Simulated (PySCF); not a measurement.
BCl₂H₃O₂Si, SMILES OB(O)[SiH](Cl)Cl. Atoms are numbered in the order given.

```xyz
9

Si    -0.4013    -0.5100     0.2856
Cl    -0.8171     1.1330     1.5334
Cl    -1.6097    -0.3881    -1.4020
B      1.5544    -0.2661    -0.1991
O      2.2095     0.8588     0.1851
O      2.1842    -1.2248    -0.9167
H     -0.8069    -1.7297     1.0278
H      1.6527     1.4619     0.7002
H      3.1060    -0.9964    -1.1125
```
Charge 0, spin multiplicity 1.

The structure is a stationary point at B3LYP-D3(BJ)/def2-SVP. This is a generated structure with no PubChem entry under its InChIKey; it may be hypothetical. The values are those of a single conformer.

Computed with CAM-B3LYP/def2-TZVP run with PySCF.

Computed frontier levels, gap, dipole moment and polarisability:
The highest occupied level is -9.77 eV and the lowest empty level is 0.09 eV. The orbital gap is 9.85 eV and the dipole moment is 1.86 D. The quadrupole, principal values (traceless, Buckingham form, about the centre of nuclear charge) comes out as -3.61, -0.08, 3.69 D·Å and the mean static polarisability comes out as 68.2 bohr³ (10.11 Å³). The polarisability, principal values comes out as 56.8, 72.6, 75.2 bohr³.
